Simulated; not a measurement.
## WSeS (2H monolayer): a many-body input that goes wrong, and its mend

What is wrong with this input for WSeS (2H monolayer)?

Method: G0W0 on PBE, plane waves, PAW; PAW set soft_1.

## 1. Starting point

The cell holds 3 atoms: 1 W, 1 S and 1 Se. Its edges and angles: a = 3.221 Å, b = 3.221 Å, c = 29.700 Å, α = 90.0°, β = 90.0°, γ = 120.0°. Vacuum lies along c.

The structure was relaxed with PBE-D3(BJ). The runs that relaxed it are not among those shown. Spin-orbit coupling is left out unless a step names it. The Coulomb interaction is cut off across the vacuum.

## 2. First try

File input.yaml:

```yaml
crystal:
  lattice:
    - [3.2214005135, 0.0, 0.0]
    - [-1.6107002568, 2.7898146805, 0.0]
    - [0.0, 0.0, 29.7]
  atoms:
    - { symbol: W, position: [0.3333333333, 0.6666666667, 0.502955079] }
    - { symbol: S, position: [0.6666666667, 0.3333333333, 0.5548973089] }
    - { symbol: Se, position: [0.6666666667, 0.3333333333, 0.4451026911] }
  periodic: [true, true, false]
kpoints:
  mp_grid: { grid: [3, 3, 1] }
hamiltonian:
  xc: pbe
  pseudopotentials: { kind: paw, paw: { folder: soft_1 } }
scf:
  occupations: { method: fixed }
gw:
  n_empty_bands: 2
  ecut_chi: 80
  qp_bands: [v2, c2]
  qp_kpoints: band_edges
  screening: { model: contour_deformation }
```

Command:

```
dft run input.yaml --threads 4 --pin off --max-ram 17510MiB --backend cpu --events-out ev --progress --plain --runs-dir out
```

Numbers of over 12 decimals in the logs are rounded to 6 here.

Log:

```text
Engine: dft, x86_64-unknown-linux-gnu
Pseudopotentials: kind: paw
Pseudopotential: W, paw, valence charge 14, recommended cutoff 420 eV (normal), soft_1/W.paw
Pseudopotential: S, paw, valence charge 6, recommended cutoff 420 eV (normal), soft_1/S.paw
Pseudopotential: Se, paw, valence charge 16, recommended cutoff 420 eV (normal), soft_1/Se.paw
Functional definition: PBE
  parameter kappa = 0.804
  parameter beta = 0.066725
  exchange = pbe_x(kappa = kappa, mu = beta*pi^2/3)
  correlation = pbe_c(beta = beta)
Crystal: 3 atoms, lattice volume = 266.917 Å³
Basis set: ecut = 420 eV, 5307 PW (Γ)
Bands: 22, of which v1, the nominal top of the filled ones, is band 18 counted from 1 (17 counted from 0)
Symmetry: 6 space group operations
Space group: P3m1 (ITA 156), of the structure as read, at distance tolerance 6.4e-5 Å
k-points: 3 of 9 (time reversal used)
Non-local potential: W, projectors of the file, l = 0: 3, l = 1: 2, l = 2: 2, l = 3: 1
Non-local potential: S, projectors of the file, l = 0: 2, l = 1: 2, l = 2: 1
Non-local potential: Se, projectors of the file, l = 0: 2, l = 1: 2, l = 2: 3, l = 3: 1
PAW form: soft (Blöchl's): semilocal exchange-correlation on the pseudo side does not see the compensation charge
PAW one-centre angular grid: W, 590 points (default); XC on 64 Gauss nodes
PAW one-centre angular grid: S, 110 points (default); XC on 64 Gauss nodes
PAW one-centre angular grid: Se, 590 points (default); XC on 64 Gauss nodes
Initial density: superposition of atomic densities (neutral atoms: chi_scale 0, normalization atom)
Initial wavefunctions: pseudopotential atomic-orbital guess
Functional: x = pbe(κ = 0.804, μ = 0.219515), c = pbe(β = 0.066725)
SCF iter   1: F=—  HF=-16759.470751 eV  |F-HF|=—  |Δ(HF+E_count)|=         —  Δρ=1.80e-2  dr2=1.59e0  ethr=3.10e-3  ⟨swp⟩=7.7  Hψ=377  notcnv=0  defer=4
preconditioner: auto → Resta (q_TF=auto, 1.954 Å⁻¹)  ε∞=2.2  [insulator: Δε(μ)=1.765 eV  Ē_g=8.813 eV  n_scr=18 (ndim 8)  ℏωp=9.6 eV  f_vac=0.757  ε∞_Penn≈2.2  vacuum switching on, ρ_ref=5.6e-3 e/Å³]
SCF iter   2: F=—  HF=-16759.235768 eV  |F-HF|=—  |Δ(HF+E_count)|=   2.35e-1  Δρ=1.03e-2  dr2=1.49e0  ethr=3.10e-3  ⟨swp⟩=4.3  Hψ=142  notcnv=0  defer=6
SCF iter   3: F=—  HF=-16759.180004 eV  |F-HF|=—  |Δ(HF+E_count)|=   5.58e-2  Δρ=7.15e-3  dr2=9.99e-1  ethr=3.10e-3  ⟨swp⟩=4.7  Hψ=111  notcnv=0  defer=6
SCF iter   4: F=—  HF=-16759.088409 eV  |F-HF|=—  |Δ(HF+E_count)|=   9.16e-2  Δρ=2.71e-3  dr2=4.89e-2  ethr=2.78e-3  ⟨swp⟩=3.0  Hψ=101  notcnv=0  defer=5
SCF iter   5: F=—  HF=-16759.100954 eV  |F-HF|=—  |Δ(HF+E_count)|=   1.25e-2  Δρ=2.15e-3  dr2=2.68e-2  ethr=1.36e-4  ⟨swp⟩=4.3  Hψ=141  notcnv=0  defer=6
SCF iter   6: F=—  HF=-16759.096907 eV  |F-HF|=—  |Δ(HF+E_count)|=   4.05e-3  Δρ=6.69e-4  dr2=5.51e-3  ethr=7.45e-5  ⟨swp⟩=3.0  Hψ=104  notcnv=0  defer=6
SCF iter   7: F=—  HF=-16759.096394 eV  |F-HF|=—  |Δ(HF+E_count)|=   5.13e-4  Δρ=1.93e-4  dr2=3.59e-4  ethr=1.53e-5  ⟨swp⟩=4.3  Hψ=130  notcnv=0  defer=6
SCF iter   8: F=—  HF=-16759.096347 eV  |F-HF|=—  |Δ(HF+E_count)|=   4.75e-5  Δρ=7.16e-5  dr2=1.01e-5  ethr=9.96e-7  ⟨swp⟩=3.0  Hψ=117  notcnv=0  defer=6
SCF iter   9: F=—  HF=-16759.096349 eV  |F-HF|=—  |Δ(HF+E_count)|=   2.70e-6  Δρ=2.20e-5  dr2=3.86e-6  ethr=2.80e-8  ⟨swp⟩=4.0  Hψ=163  notcnv=0  defer=6
SCF iter  10: F=—  HF=-16759.096348 eV  |F-HF|=—  |Δ(HF+E_count)|=   8.57e-7  Δρ=4.49e-6  dr2=1.44e-7  ethr=1.07e-8  ⟨swp⟩=2.7  Hψ=99  notcnv=0  defer=6
SCF iter  11: F=-16759.096348 eV  HF=-16759.096348 eV  |F-HF|=1.37e-8  |Δ(HF+E_count)|=   9.86e-9  Δρ=1.45e-6  dr2=1.72e-8  ethr=2.78e-10  ⟨swp⟩=11.0  Hψ=425  notcnv=0
SCF 1 converged in 11 iterations: F = -16759.096348 eV  dr2 = 1.72e-8
[...]
NSCF: frozen V_eff on 3 k-points
G₀W₀ screening: q 1/3
[... further progress lines ...]
NSCF: frozen V_eff on 1 k-points
SCF converged after 11 iterations
Free energy (F): -16759.096348 eV
Harris-Foulkes:  -16759.096348 eV  (|F-HF|=1.37e-8)
Internal energy: -16759.096348 eV  (E = F + TS)
E sigma→0 (E₀):  -16759.096348 eV
Fermi energy:    -5.326043 eV
--- Per-component energies (eV) ---
  E_band       = -1141.774704
  E_kinetic    = 639.474549
  E_local      = -80762.017365  (includes V_loc(G=0)·N_el)
  E_nonlocal   = -345.070867
  E_hartree    = 40045.216092
  E_xc         = -442.201848
  E_vxc        = -405.172599  (∫ρ·V_xc dr)
  E_paw        = -11316.074421  (= ΣΔE_a)
  E_vpaw       = -359.402207  (= ΣTr[D̂ρ^β])
  E_aug_tail   = -0.000218  (compensation charges beyond the density's cutoff)
  E_ewald      = 35421.577729
  E_smearing   = -0.000000  (= −TS)
  E_closure    = 0.000000  (closes the sum)
  Σ components = -16759.096348   (vs F -16759.096348, Δ=0.00e0)
--- Band table (eV) ---
  k-point 0: bands = [... 14 lower, -7.7290, -6.5943, -6.5943, -5.5425, -2.4053, -2.4053, -2.1806, -2.1806]
  k-point 1: bands = [... 14 lower, -8.2644, -7.4375, -6.6334, -6.5232, -3.0804, -2.8203, -1.8195, -0.9771]
  k-point 2: bands = [... 14 lower, -9.1886, -8.7276, -7.7839, -5.3260, -3.5327, -2.3215, -1.5111, -0.0242]
--- G₀W₀: contour deformation, 6 samples at zero and on the imaginary axis and 1 off it, 9 q-points, 2 empty bands' worth ---
  eigenvalues of the whole cell's RPA ε∞ on this k-mesh (on a slab, of 1 + 4πα/V) = 1.1209, 3.8205, 3.8205; static W/v taken at q = 0 is 0.474772
  gw.qp_kpoints: band_edges: 3 of 3 stored k-points solved, in 1 pass; an edge of the gap read off the rows below is read off those points alone
  `?` marks the rows in doubt; gw_qp.tsv's column doubts and the gw_qp event give each row's grounds
    ik  band        ε_KS         Σx   Σc(E_QP)       V_xc       Z   E_QP_lin       E_QP  E_QP is
     0    17     -6.5943   -20.2534     2.8175   -18.4155  0.6899    -5.6567    -5.6147  root
     0    18     -5.5425   -17.9924     1.8942   -16.9271  0.6840    -4.7384    -4.7136  root
     0    19     -2.4053   -13.6973    -2.3863   -18.3739  0.7249    -0.0149    -0.1150  root ?
     0    20     -2.4053   -13.6973    -2.3863   -18.3739  0.7249    -0.0149    -0.1150  root ?
     1    17     -6.6334   -19.2980     2.8523   -17.0091  0.6839    -6.0860    -6.0700  root
     1    18     -6.5232   -18.4499     2.4945   -16.7382  0.6648    -5.7700    -5.7404  root
     1    19     -3.0804   -13.3692    -2.8697   -17.7379  0.6925    -1.3096    -1.5814  root ?
     1    20     -2.8203   -15.2810    -3.0694   -19.9491  0.6821    -0.8508    -1.2215  root ?
     2    17     -7.7839   -19.5057     3.2684   -16.5874  0.6613    -7.4418    -7.4338  root
     2    18     -5.3260   -19.0452     2.1540   -17.8732  0.6785    -4.3786    -4.3440  root
     2    19     -3.5327   -14.9415    -3.3311   -19.7778  0.6632    -1.7563    -2.0275  root ?
     2    20     -2.3215   -12.5622    -2.2603   -17.1410  0.7396     0.1059    -0.0030  root ?
```

It took 3.4 s on 4 threads of Intel Xeon Platinum 8259CL at 2.50GHz (Skylake/Cascade Lake), shared host; peak memory 0.5 GiB; 10 s of CPU time.

**What went wrong?**

The run ended normally, though the input holds a fault or crude settings.

The fault: two empty bands. The screening and the self-energy are sums over empty states, and two bands hold almost none of them; where the cut also splits a degenerate level, the program refuses for that.

It printed a gap of 2.32 eV, which is an artefact of the settings.

## 3. A better input

G0W0 replaces the xc potential by the self-energy, built once from these orbitals. Only a window of levels is corrected, while the sums run over the empty bands that the input names. This step takes PAW set soft_1 files.

input.yaml: that of step 2 with these lines changed.

```diff
@@ -11,3 +11,3 @@
 kpoints:
-  mp_grid: { grid: [3, 3, 1] }
+  mp_grid: { grid: [6, 6, 1] }
 hamiltonian:
@@ -18,4 +18,4 @@
 gw:
-  n_empty_bands: 2
-  ecut_chi: 80
+  n_empty_bands: 159
+  ecut_chi: 41
   qp_bands: [v2, c2]
```

Log:

```text
[...]
Crystal: 3 atoms, lattice volume = 266.917 Å³
Basis set: ecut = 420 eV, 5307 PW (Γ)
Bands: 22, of which v1, the nominal top of the filled ones, is band 18 counted from 1 (17 counted from 0)
[... 1 set-up line left out ...]
[...]
k-points: 7 of 36 (time reversal used)
[...]
SCF iter   1: F=—  HF=-16759.486758 eV  |F-HF|=—  |Δ(HF+E_count)|=         —  Δρ=1.86e-2  dr2=1.52e0  ethr=3.10e-3  ⟨swp⟩=7.3  Hψ=873  notcnv=0  defer=11
[...]
SCF iter  11: F=-16759.113937 eV  HF=-16759.113937 eV  |F-HF|=1.99e-9  |Δ(HF+E_count)|=   2.55e-8  Δρ=7.80e-7  dr2=2.86e-9  ethr=2.78e-10  ⟨swp⟩=12.0  Hψ=870  notcnv=0
SCF 1 converged in 11 iterations: F = -16759.113937 eV  dr2 = 2.86e-9
[...]
NSCF: frozen V_eff on 7 k-points
G₀W₀ screening: q 1/7
[... further progress lines ...]
SCF converged after 11 iterations
Free energy (F): -16759.113937 eV
[...]
0    17     -6.6036   -20.0571     1.7022   -18.4531  0.7396    -6.5056    -6.5053  root
     0    18     -5.5428   -18.0794     1.1496   -16.9579  0.7388    -5.5148    -5.5147  root
     0    19     -2.4152   -13.8204    -3.5985   -18.3749  0.7362    -1.4252    -1.4592  root
     0    20     -2.4152   -13.8204    -3.5985   -18.3749  0.7362    -1.4252    -1.4592  root
     1    17     -6.8220   -18.1620     2.2626   -15.7512  0.7406    -6.9709    -6.9703  root
     1    18     -5.7910   -18.7633     1.3659   -17.4539  0.7349    -5.7347    -5.7346  root
     1    19     -3.1996   -12.8211    -3.2457   -16.8535  0.7467    -2.3929    -2.4130  root
     1    20     -2.6147   -14.1830    -3.3814   -18.4566  0.7318    -1.6915    -1.7225  root
[...]
6    17     -7.7675   -19.6236     2.8889   -16.6079  0.7085    -7.8948    -7.8942  root
     6    18     -5.3891   -18.6376     0.8305   -17.9138  0.7411    -5.2826    -5.2823  root
     6    19     -3.5773   -15.6345    -3.2595   -19.8005  0.7397    -2.6457    -2.6709  root
     6    20     -2.3250   -12.4861    -3.8264   -17.1492  0.7412    -1.4631    -1.4883  root
[key lines of the parts left out:]
Fermi energy:    -5.389107 eV
```

It took 28 s on 4 threads; peak memory 1.4 GiB.

Numbers from this step:

* bands summed: 177
* plane waves in the screening matrix: 169
* q-points in the mesh: 36
* G0W0 gap on the mesh: 2.457 eV
* k of the valence top: 0.3333, 0.3333, 0
* k of the conduction bottom: 0.1667, 0.1667, 0
* starting gap on the mesh: 1.794 eV
* Z at the valence top: 0.7411
* Z at the conduction bottom: 0.7476
* least direct G0W0 gap on the computed points: 2.611 eV

The gap on the mesh goes from 1.79 eV to 2.46 eV, a correction of +0.66 eV. Between the two edge states, bare exchange in place of the xc potential would open the gap by 4.66 eV, and correlation takes back 3.99 eV.

## 4. Outcome

* first try: converged after 3.4 s
* better run: G0W0 gap on the mesh 2.46 eV (6×6×1 mesh, 159 empty bands, screening to 41 eV, PAW set soft_1 files)

In words: The second run differs in: mesh, empty bands and screening cutoff (eV). Bands and cutoff are finite, so the gap is not at the basis limit. The miss can reach some tenths of an eV and take either sign; the mesh is an error of its own. The mesh in the plane is coarse for a sheet; gap and any exciton binding can still move on denser ones. The many-body steps are scalar-relativistic: spin-orbit coupling is not in them.

[Paths, hosts, dates, memory and timing lines, banners, echoed tables and standing remarks are left out of the program output.]

[Logs are printed without paths, hosts, clocks, repeated set-up lines and the standing remarks that a program may print on its own settings, such as how far it seeks lower states.]

[Runs of the session that timed out or met a known fault of the program may be left out.]

[Cells called generated may have been cut or substituted from an entry of the Crystallography Open Database or the Materials Project.]

[Hosts, paths, dates, database ids (printed as entryN), source tags and the programs' standing remarks are cut or masked in the printed files.]
